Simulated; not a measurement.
## TiAl$_{3}$: one structure

```yaml
crystal:
  lattice:
    - [0.00000, 3.19786, 3.19786]
    - [3.19786, 0.00000, 3.19786]
    - [3.19786, 3.19786, 0.00000]
  atoms:
    - { symbol: Ti, position: [0.00000, 0.00000, 0.00000] }
    - { symbol: Al, position: [0.50000, 0.50000, 0.50000] }
    - { symbol: Al, position: [0.25000, 0.25000, 0.25000] }
    - { symbol: Al, position: [0.75000, 0.75000, 0.75000] }
```

Problem. Give it as an XYZ file.

Solution. 
```xyz
4
Lattice="0.0000 3.1979 3.1979 3.1979 0.0000 3.1979 3.1979 3.1979 0.0000" Properties=species:S:1:pos:R:3 pbc="T T T"
Ti     0.0000     0.0000     0.0000
Al     3.1979     3.1979     3.1979
Al     1.5989     1.5989     1.5989
Al     4.7968     4.7968     4.7968
```

The structure was relaxed: PBE, not spin-polarised, no dispersion term. The cell is a decorated prototype, which may or may not be a known phase. (spglib and pymatgen; tolerance 0.01 Å.)
